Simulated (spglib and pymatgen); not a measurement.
## Zn$_{2}$Cu(AsO$_{4}$)$_{2}$: a form to analyse

The cell below is in an arbitrary setting: basis, origin, orientation and order of atoms are not standard.

```xyz
13
Lattice="-1.7328 -2.5970 6.4094 5.4813 2.4152 6.4094 7.5375 7.4273 6.4094" Properties=species:S:1:pos:R:3 pbc="T T T"
As     6.7659     5.5536     8.3031
As     4.6068     2.9894     5.4363
Cu     7.5606     4.1806    13.2791
O      7.3296     4.1665     9.1042
O     -0.9104    -1.7928     5.8090
O      3.7011     2.8005     6.9178
O     10.5502     7.7388    14.3399
O      5.9387     3.1455    13.2310
O      4.9309     1.9426     9.2891
O     10.1903     6.4185    17.2691
O      9.5244     6.7916    11.0446
Zn     5.5506     2.2063    11.2856
Zn     9.5706     6.1549    15.2726
```

Task: Find the space group, the conventional cell and the occupied Wyckoff positions.

Result: Triclinic, point group -1, Pearson symbol aP13; the primitive cell holds 13 atoms. Sites, in one of the equivalent choices of origin:

Space group P-1 (No. 2); a = 5.158 Å, b = 5.418 Å, c = 6.857 Å, α = 69.89°, β = 87.30°, γ = 67.69°

```csv
atom,site,symmetry,x,y,z
Zn,2i,1,0.2271,0.2560,0.1890
Cu,1h,-1,0.5000,0.5000,0.5000
As,2i,1,0.1363,0.1480,0.7236
O,2i,1,0.2669,0.2971,0.4925
O,2i,1,0.6280,0.1889,0.1514
O,2i,1,0.0876,0.3535,0.8775
O,2i,1,0.1820,0.8698,0.3345
```

The structure is the DFT-relaxed one (GGA, GGA+U or r2SCAN) of Materials Project entry mp-6278. Worked out with spglib and pymatgen to 0.01 Å.
